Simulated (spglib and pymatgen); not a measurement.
```cif
data_As4Cu2Y2
_chemical_formula_sum 'Y2 Cu2 As4'
_space_group_name_H-M_alt 'P4/nmm :1'
_space_group_IT_number 129
_space_group_name_Hall 'P 4ab 2ab -1ab'
_cell_length_a 3.87919
_cell_length_b 3.87919
_cell_length_c 9.94689
_cell_angle_alpha 90.000
_cell_angle_beta 90.000
_cell_angle_gamma 90.000
loop_
_space_group_symop_operation_xyz
  'x, y, z'
  '-y+1/2, x+1/2, z'
  '-x, -y, z'
  'y+1/2, -x+1/2, z'
  'x+1/2, -y+1/2, -z'
  '-y, -x, -z'
  '-x+1/2, y+1/2, -z'
  'y, x, -z'
  '-x+1/2, -y+1/2, -z'
  'y, -x, -z'
  'x+1/2, y+1/2, -z'
  '-y, x, -z'
  '-x, y, z'
  'y+1/2, x+1/2, z'
  'x, -y, z'
  '-y+1/2, -x+1/2, z'
loop_
_atom_site_label
_atom_site_type_symbol
_atom_site_symmetry_multiplicity
_atom_site_Wyckoff_symbol
_atom_site_fract_x
_atom_site_fract_y
_atom_site_fract_z
_atom_site_occupancy
Y1 Y 2 c 0.50000 0.00000 0.23628 1
Cu1 Cu 2 b 0.50000 0.50000 0.50000 1
As1 As 2 a 0.00000 0.00000 0.00000 1
As2 As 2 c 0.00000 0.50000 0.34248 1
```

Task: Do the factor-group analysis of the Γ-point phonons.

Result: Point group 4/mmm, 8 atoms in the primitive cell, 24 modes. Γ = 2A1g + 2B1g + 4Eg + 4A2u + 4Eu. Acoustic: A2u + Eu. IR active: 3A2u + 3Eu. Raman active: 2A1g + 2B1g + 4Eg. Silent: none. (Labels as in phonopy's character tables, standard setting.)

Task: Which tensor components does the point group allow?

Result: 
| Quantity | Result |
|---|---|
| Point group | 4/mmm |
| Centre of inversion | yes |
| Chiral (Sohncke) group | no |
| Spontaneous polarisation | forbidden |
| Dielectric tensor | 2 independent; non-zero ε11, ε22, ε33 |
| Piezoelectric tensor | all zero |
| Elastic tensor | 6 independent; non-zero C11, C12, C13, C22, C23, C33, C44, C55, C66 |

(Cartesian frame: a along x, b in the xy plane; Voigt indices.)

Structure: Materials Project mp-10991, relaxed with DFT. Analysis: spglib and pymatgen, 0.01 Å.
